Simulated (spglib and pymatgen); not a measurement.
**CdCuF₄: one structure**

```cif
data_Cd4Cu4F16
_chemical_formula_sum 'Cd4 Cu4 F16'
_space_group_name_H-M_alt 'I4/mcm'
_space_group_IT_number 140
_space_group_name_Hall '-I 4 2c'
_cell_length_a 5.34074
_cell_length_b 5.34074
_cell_length_c 10.28590
_cell_angle_alpha 90.000
_cell_angle_beta 90.000
_cell_angle_gamma 90.000
loop_
_atom_site_label
_atom_site_type_symbol
_atom_site_symmetry_multiplicity
_atom_site_Wyckoff_symbol
_atom_site_fract_x
_atom_site_fract_y
_atom_site_fract_z
_atom_site_occupancy
Cd1 Cd 4 a 0.00000 0.00000 0.25000 1
Cu1 Cu 4 d 0.00000 0.50000 0.00000 1
F1 F 16 l 0.18139 0.31861 0.12762 1
```

**Question.** List the strongest reflections for Cu Kα radiation (λ = 1.54184 Å).

**Answer.** Simulated powder pattern, Cu Kα, λ = 1.54184 Å (kinematic, ideal powder, no thermal factors, no anomalous dispersion; the 30 strongest lines at most, above 1 %, up to 2θ = 90°):

| 2θ (°) | d (Å) | I/Imax (%) | hkl |
|---|---|---|---|
| 17.24 | 5.143 | 6.2 | (002) |
| 23.56 | 3.776 | 2.4 | (110) |
| 29.34 | 3.044 | 100 | (112) |
| 33.56 | 2.670 | 18 | (200) |
| 34.89 | 2.571 | 5.1 | (004) |
| 37.97 | 2.370 | 2.8 | (202) |
| 38.70 | 2.327 | 3.9 | (211) |
| 42.53 | 2.126 | 3.7 | (114) |
| 46.33 | 1.960 | 2.4 | (213) |
| 48.19 | 1.888 | 17 | (220) |
| 49.19 | 1.852 | 36 | (204) |
| 51.56 | 1.773 | 1.3 | (222) |
| 54.32 | 1.689 | 2.8 | (310) |
| 57.43 | 1.605 | 29 | (312) |
| 59.19 | 1.561 | 13 | (116) |
| 60.87 | 1.522 | 8.4 | (224) |
| 70.53 | 1.335 | 3.3 | (400) |
| 73.68 | 1.286 | 2.9 | (008) |
| 78.17 | 1.223 | 5.3 | (332) |
| 79.70 | 1.203 | 10 | (316) |
| 80.41 | 1.194 | 5.3 | (420) |
| 81.17 | 1.185 | 5.4 | (404) |
| 83.44 | 1.158 | 2.9 | (208) |
| 85.98 | 1.131 | 1.4 | (334) |

Coordinates from mp-9075 of the Materials Project (computed, not measured). Analysis: spglib and pymatgen, 0.01 Å.
